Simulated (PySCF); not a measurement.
Gas-phase reaction: 2 InH + Br2 ⇌ 2 InBr + 2 H

Method: PySCF energies (xtb for GFN2) plus ideal-gas RRHO corrections (1 bar). † marks an energy on the PBE0/def2-TZVP geometry and frequencies; other levels use their own. CCSD(T) freezes the core. Open shells (unrestricted): H (multiplicity 2); the rest are closed-shell singlets. GFN2 has no spin-polarisation term. B3LYP is the form with VWN-RPA correlation. In: scalar-relativistic def2 core potential, no spin-orbit coupling. Br: all electrons, no relativistic terms. InH: computed as isolated molecules; such fragments, hydroxides, amides, oligomers or adducts are transient or little studied in the gas. CCSD(T) isn't extrapolated to the basis-set limit.

| level | ΔH°(298 K), kJ |
|---|---|
| B3LYP/def2-TZVP† | ? |
| BLYP/def2-TZVP† | -64 |
| CCSD(T)/def2-SVP† | -96 |
| GFN2-xTB | ? |
| M06-2X/def2-TZVP† | -108 |
| PBE/def2-TZVP† | ? |
| PBE0/def2-TZVP | -96 |
| r2SCAN/def2-TZVP† | -100 |
| LDA/def2-TZVP† | -52 |
| ωB97M-V/def2-TZVP† | ? |

Question: Some entries are withheld; supply them.

Answer: 
- B3LYP/def2-TZVP†, ΔH°(298 K), kJ: -69
- GFN2-xTB, ΔH°(298 K), kJ: 37
- PBE/def2-TZVP†, ΔH°(298 K), kJ: -86
- ωB97M-V/def2-TZVP†, ΔH°(298 K), kJ: -74
